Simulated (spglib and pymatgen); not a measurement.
Sc2VO5: a form to analyse

A powder of Sc$_{2}$VO$_{5}$ is tetragonal.

Simulated powder pattern, Cu Kα, λ = 1.54184 Å (kinematic, ideal powder, no thermal factors, no anomalous dispersion; the 18 strongest lines at most, above 1 %, up to 2θ = 90°):

```
2θ (°)  I/Imax (%)
------  ----------
25.93          2.8
26.29          9.2
31.59          100
36.46          7.2
37.00          3.5
40.33          3.4
41.07          3.5
44.38          5.4
46.84          3.3
48.57          3.2
52.52           16
52.92           33
61.87          3.0
62.59           15
63.32          8.4
65.97          3.2
77.47          2.9
86.70          5.2
```

Question: Assign Miller indices and find the cell.

Answer: Centring I, a = b = 7.793 Å, c = 14.578 Å, α = β = γ = 90.00°. Lines: 25.93° (202), 26.29° (121)+(211), 31.59° (213)+(123), 36.46° (130)+(310), 37.00° (006), 40.33° (215)+(125), 41.07° (224), 44.38° (314)+(134), 46.84° (305), 48.57° (411)+(141), 52.52° (420)+(240), 52.92° (136)+(118), 61.87° (237)+(327), 62.59° (343)+(503), 63.32° (219)+(129), 65.97° (426)+(246), 77.47° (260)+(620), 86.70° (509)+(349). The structure behind the pattern has space group I-4 (No. 82); the lines alone need not fix it.

Structure: Materials Project mp-1201569, relaxed with DFT. Worked out with spglib and pymatgen to 0.01 Å.
